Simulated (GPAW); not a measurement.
## Input and output of a self-consistent single point for ScAl (P1, 2 atoms in the cell) (GPAW)

Method of the run: LDA (Perdew-Wang 92), GPAW PAW datasets LDA (gpaw-data 1.0.1) (plane waves; GPAW).

The input file:

```python
from ase import Atoms
from ase.units import GPa
from gpaw import GPAW

atoms = Atoms(['Sc', 'Al'],
              cell=[[3.370350, 0.000000, 0.000000],
                    [0.000000, 3.370350, 0.000000],
                    [0.000000, 0.000000, 3.370350]],
              scaled_positions=[[0.503472, 0.490802, 0.504147],
                                [-0.003472, 0.009198, -0.004147]],
              pbc=True)

calc = GPAW(mode={'name': 'pw', 'ecut': 850},
            xc='LDA',
            kpts=(9, 9, 9),
            occupations={'name': 'methfessel-paxton', 'width': 0.2, 'order': 0},
            nbands=-10,
            convergence={'density': 1e-05, 'energy': 1e-05},
            symmetry={'symmorphic': False, 'tolerance': 0.0005},
            maxiter=120)

atoms.calc = calc

energy = atoms.get_potential_energy()
print('Energy (eV):', round(energy, 6))
forces = atoms.get_forces()
print('Forces (eV/Ang):')
print(forces.round(5))
stress = atoms.get_stress()
print('Stress (GPa, Voigt):', (stress / GPa).round(4))
```

Output (repeated stretches shortened):

```
Input parameters:
  convergence: {density: 1e-05,
                energy: 1e-05}
  kpts: [9 9 9]
  maxiter: 120
  mode: {ecut: 850,
         name: pw}
  nbands: -10
  occupations: {name: methfessel-paxton,
                order: 0,
                width: 0.2}
  symmetry: {symmorphic: False,
             tolerance: 0.0005}

species:
  Sc:
    name: Scandium
    Z: 21.0
    valence: 11
    core: 10
    charge: 0.0
    file: Sc.LDA.gz

    # Using partial waves for Sc as LCAO basis

  Al:
    name: Aluminium
    Z: 13.0
    valence: 3
    core: 10
    charge: 0.0
    file: Al.LDA.gz

    # Using partial waves for Al as LCAO basis

Reference energy: -27320.049520  # eV

Spin-paired calculation

Convergence criteria:
 Maximum [total energy] change in last 3 cyles: 1e-05 eV / valence electron
 Maximum integral of absolute [dens]ity change: 1e-05 electrons / valence electron
 Maximum integral of absolute [eigenst]ate change: 4e-08 eV^2 / valence electron
 Maximum number of scf [iter]ations: 120

Symmetries present (total): 1
Symmetries with fractional translations: 0
729 k-points: 9 x 9 x 9 Monkhorst-Pack grid
365 k-points in the irreducible part of the Brillouin zone
       k-points in crystal coordinates                weights
   0:     0.00000000    0.00000000    0.00000000          1/729
   1:     0.00000000    0.00000000    0.11111111          2/729
   2:     0.00000000    0.00000000    0.22222222          2/729
   [... 7 lines left out ...]
          ...
 364:     0.44444444    0.44444444    0.44444444          2/729

Wave functions: Plane wave expansion
  Cutoff energy: 850.000 eV
  Number of coefficients (min, max): 2109, 2200
  Pulay-stress correction: 0.000000 eV/Ang^3 (de/decut=0.000000)

Occupation numbers: Methfessel-Paxton:
  width: 0.2000  # eV
  order: 0

Eigensolver

Densities:
  Coarse grid: 24*24*24 grid
  Fine grid: 48*48*48 grid
  Total Charge: 0.000000

Density mixing:
  Method: separate
  Backend: pulay
  Linear mixing parameter: 0.05
  old densities: 5
  Damping of long wavelength oscillations: 50

Hamiltonian:
  XC and Coulomb potentials evaluated on a 48*48*48 grid
  External potential:
    NoExternalPotential

Number of atoms: 2
Number of atomic orbitals: 17
Number of bands in calculation: 17
Number of valence electrons: 14
Bands to converge: occupied

Density initialized from atomic densities
  17 bands from LCAO basis set

Atomic positions and initial magnetic moments

Positions:
   0 Sc     1.696877    1.654175    1.699152    ( 0.0000,  0.0000,  0.0000)
   1 Al    -0.011702    0.031000   -0.013977    ( 0.0000,  0.0000,  0.0000)

Unit cell:
           periodic     x           y           z      points  spacing
  1. axis:    yes    3.370350    0.000000    0.000000    24     0.1404
  2. axis:    yes    0.000000    3.370350    0.000000    24     0.1404
  3. axis:    yes    0.000000    0.000000    3.370350    24     0.1404

  Lengths:   3.370350   3.370350   3.370350
  Angles:   90.000000  90.000000  90.000000

Effective grid spacing dv^(1/3) = 0.1404

     iter     time        total  log10-change:
                         energy   eigst   dens
iter:   1 --:--:--   -10.367201
iter:   2 --:--:--   -10.388738   -0.55  -1.33
iter:   3 --:--:--   -10.339958   -1.45  -1.36
iter:   4 --:--:--   -10.364114   -2.11  -1.71
iter:   5 --:--:--   -10.330735   -2.59  -1.87
iter:   6 --:--:--   -10.329992   -3.17  -2.48
iter:   7 --:--:--   -10.328507   -3.33  -2.52
iter:   8 --:--:--   -10.328436   -3.90  -3.12
iter:   9 --:--:--   -10.328434c  -4.79  -3.32
iter:  10 --:--:--   -10.328433c  -5.31  -3.41
iter:  11 --:--:--   -10.328430c  -5.66  -3.41
iter:  12 --:--:--   -10.328429c  -6.86  -3.92
iter:  13 --:--:--   -10.328426c  -6.25  -3.93
iter:  14 --:--:--   -10.328426c  -6.84  -4.04
iter:  15 --:--:--   -10.328426c  -6.56  -4.10
iter:  16 --:--:--   -10.328426c  -8.02c -4.31
iter:  17 --:--:--   -10.328426c  -8.56c -4.58
iter:  18 --:--:--   -10.328425c  -8.30c -4.64
iter:  19 --:--:--   -10.328426c  -8.07c -4.75
iter:  20 --:--:--   -10.328426c  -9.06c -4.70
iter:  21 --:--:--   -10.328426c  -9.40c -5.22c

Converged after 21 iterations.

Dipole moment: (0.169880, -0.448727, 0.202865) |e|*Ang

Energy contributions relative to reference atoms: (reference = -27320.049520)

Kinetic:         +4.261955
Potential:       -2.078525
External:        +0.000000
XC:             -12.678423
Entropy (-ST):   -0.015675
Local:           +0.174405
SIC:             +0.000000
--------------------------
Free energy:    -10.336263
Extrapolated:   -10.328426

Showing only first 2 kpts
 Kpt  Band  Eigenvalues  Occupancy
  0     5      6.03466    2.00000
  0     6      6.03622    2.00000
  0     7      9.34382    0.00000
  0     8      9.35298    0.00000

  1     5      5.85614    2.00000
  1     6      6.12221    1.99998
  1     7      8.86970    0.00000
  1     8      8.87849    0.00000

Fermi level: 6.72509

No gap
No difference between direct/indirect transitions
Energy (eV): -10.328426

Forces in eV/Ang:
  0 Sc   -0.10635    0.28002   -0.12698
  1 Al    0.10629   -0.27983    0.12689

Stress tensor:
     0.025701     0.000492    -0.000223
     0.000492     0.025966     0.000587
    -0.000223     0.000587     0.025720
Stress (GPa, Voigt): [ 4.1177  4.1602  4.1208  0.0941 -0.0358  0.0788]
```

The run converged in 21 iterations. GPAW prints stress with tension positive.

The starting cell comes from a database of computed structures (which also holds hypothetical and non-ambient phases and stackings), without a prior relaxation at this level. Its atoms were displaced at random from the sites of space group no. 221. With a pressure of about -4 GPa the cell is away from its equilibrium volume at this level.

Cost on one core of a shared machine: roughly 3 min.
